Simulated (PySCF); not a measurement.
Precursor series Zr F-OH. Isolated molecules, 0 K electronic values unless said otherwise. One relaxed conformer stands for each flexible species; it need not be the lowest.

Level of theory: B3LYP-D3(BJ)/def2-TZVP // r2SCAN-D4/def2-SVP run with PySCF. All candidates: neutral, multiplicity 1. B3LYP has the VWN-RPA correlation part, as in Gaussian. 

```yaml
HOMO–LUMO gap: 7.91 eV
LUMO: -0.27 eV
HOMO: -8.19 eV
```

Task: Which member has these values?
A) [Zr(OH)4]
B) [Zr(F)4]
C) [Zr(F)3(OH)]
D) [Zr(F)2(OH)2]

Result: A, [Zr(OH)4]. The others give [Zr(F)2(OH)2]: 8.60 eV, -0.70 eV, -9.30 eV; [Zr(F)3(OH)]: 8.97 eV, -1.02 eV, -9.98 eV; [Zr(F)4]: 10.24 eV, -1.67 eV, -11.91 eV
